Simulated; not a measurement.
# Random alloy of the tetragonal HfO2 with Si on Hf sites line, x = 0.125 (96 atoms), relaxed: mesh and functional compared

Which bonds does the relaxation leave, and how do the Kohn-Sham gap, forces and pressure change with k-mesh and functional?

Calculated with an electronic-structure code: Kohn-Sham DFT, PBE, PAW (set soft_2), plane waves; cutoff 420 eV, k-mesh 2×2×2, fermi-dirac smearing of 0.025 eV.

**The cell**

The cell holds 96 atoms: 28 Hf, 64 O and 4 Si. Cell: a = 10.065 Å, b = 10.065 Å, c = 10.368 Å, α = 90.0°, β = 90.0°, γ = 90.0°. It derives from HfO2 (tetragonal HfO2 with Si on Hf sites) and SiO2, repeated 2×2×2. Tetragonal HfO2 with Si on Hf sites: 96 atoms, 4 of 32 Hf sites given to Si at random, cell and internal coordinates interpolated linearly between the end members (Vegard's rule); not relaxed, displaced by a Gaussian of 0.02 Å. Lattice constants are starting values near those of PBE.

Cell and atoms were relaxed with PBE. The walk converged after 32 steps by the program's count, with a largest force component of 0.0171 eV/Å; it began at an r.m.s. force component of 0.77 eV/Å. The edges went from 10.065, 10.065, 10.368 to 10.203, 10.246, 10.803 Å, and the volume from 10.942 to 11.600 Å³ an atom (+6.0 %).

The input of the reference single point:

```yaml
crystal:
  lattice:
    - [10.20235, -0.0321, -0.11825]
    - [-0.0321, 10.21012, -0.85718]
    - [-0.12181, -0.883, 10.76608]
  atoms:
    - { symbol: Hf, position: [0.2271, 0.35878, 0.1453] }
    - { symbol: Hf, position: [0.2657, 0.13199, 0.35678] }
    - { symbol: O, position: [0.08258, 0.97557, 0.05595] }
    - { symbol: O, position: [0.14344, 0.96574, 0.30416] }
    [... 90 atom lines left out ...]
    - { symbol: O, position: [0.63089, 0.72476, 0.98825] }
    - { symbol: O, position: [0.61513, 0.72922, 0.74035] }
kpoints:
  mp_grid: { grid: [2, 2, 2] }
hamiltonian:
  xc: pbe
scf:
  occupations: { method: fermi_dirac, width: 0.025 }
output:
  forces: true
  stress: true
  populations: true
  dos:
    method: { smearing: { sigma: 0.08 } }
    de: 0.05
    projected: { site_lists: { Hf: [Hf], O: [O], Si: [Si] } }
  eigenvalues: true
  write_density: true
  write_potential: true
  volumetric_format: npy
```

**Bonds after relaxation**

Bonds by pair of elements; cutoffs follow the first minimum of g(r), held within bounds set by covalent radii, and pairs that aren't listed don't count as bonded:

```csv
pair A-B,cutoff (Å),bonds,mean length (Å),spread (Å),shortest (Å),B about A,A about B
O-Hf,2.82,192,2.16,0.129,1.98,3,6.86
O-Si,2.16,21,1.81,0.061,1.72,0.328,5.25
```

How many atoms have how many bonded neighbours:

```csv
element,mean,3,4,5,6,7
Hf,6.86,0,0,0,4,24
O,3.33,43,21,0,0,0
Si,5.25,0,0,3,1,0
```

**Levels of theory**

Single points at the relaxed geometry:

| functional | k-mesh | Kohn-Sham gap (eV) | pressure (GPa) | r.m.s. force component (eV/Å) | SCF cycles | time |
| --- | --- | --- | --- | --- | --- | --- |
| PBE | 2×2×2 | 4.071 | -0.03 | 0.004 | 9 | 13 s |
| PBE | 3×3×3 | 4.071 | -0.03 | 0.004 | 9 | 17 s |
| PBE | 1×1×1 | 4.066 | -0.02 | 0.010 | 9 | 4.2 s |
| HSE06 | 1×1×1 | 5.698 | -5.82 | 0.097 | 21 | 59 s |
| r2SCAN | 2×2×2 | 4.566 | -5.74 | 0.061 | 10 | 12 s |
| PBEsol | 2×2×2 | 3.980 | -6.89 | 0.048 | 10 | 7.8 s |

The gap is that between the highest filled and lowest empty Kohn-Sham level on the run's k-points. Cutoffs: 420 eV for PBE, HSE06 and PBEsol; 500 eV for r2SCAN.

**Findings**

The relaxation changed a cell angle by 9.5°, the edge ratios by 2.8 % and moved atoms by 0.48 Å r.m.s., so the cell may have left the structure that it is named for. The Kohn-Sham gap is 4.07 eV with PBE on the 2×2×2 mesh and 4.07 eV on 3×3×3. On the 1×1×1 mesh HSE06 changes the gap by +1.63 eV against PBE. Carrying that shift over to the 3×3×3 mesh gives 4.07 + 1.63 = 5.70 eV, an estimate that takes the shift to be alike at all k-points. On the reference's mesh the gap changes with r2SCAN by +0.50 eV and PBEsol by -0.09 eV. Against the reference the pressure changes with r2SCAN by -5.7 GPa and PBEsol by -6.9 GPa; a negative change means a smaller volume than PBE would take. The denser mesh moves the energy by -0.0 meV/atom and the pressure by +0.00 GPa.

Limits: All single points share the geometry relaxed with PBE. One random arrangement of the atoms on their sites. Spin–orbit coupling is left out, which matters for the levels of the heavy elements. In some runs the program notes that the exchange threshold is loose for the stress and the SCF threshold is loose for the stress.

Measured cost of this study's runs, whether or not they are used above (Hf7SiO16, 96 atoms), all on 1 × NVIDIA H100 80GB HBM3 with 5 threads of AMD EPYC 7R13 (Zen 3), shared host:

| run | level | k-mesh | cutoff | wall time |
| --- | --- | --- | --- | --- |
| SCF | PBE | 2×2×2 | 420 eV | 6.4 s |
| cell relaxation | PBE | 2×2×2 | 420 eV | 2.1 min |
| SCF and DOS | PBE | 2×2×2 | 420 eV | 13 s |
| SCF and DOS | PBE | 3×3×3 | 420 eV | 17 s |
| SCF and DOS | PBE | 1×1×1 | 420 eV | 4.2 s |
| SCF and DOS | HSE06 | 1×1×1 | 420 eV | 59 s |
| SCF and DOS | r2SCAN | 2×2×2 | 500 eV | 12 s |
| SCF and DOS | PBEsol | 2×2×2 | 420 eV | 7.8 s |

[Logs are printed without paths, hosts, clocks, repeated set-up lines and the standing remarks that a program may print on its own settings, such as how far it seeks lower states.]

[Hosts, paths, dates, database ids (printed as entryN), source tags and the programs' standing remarks are cut or masked in the printed files.]
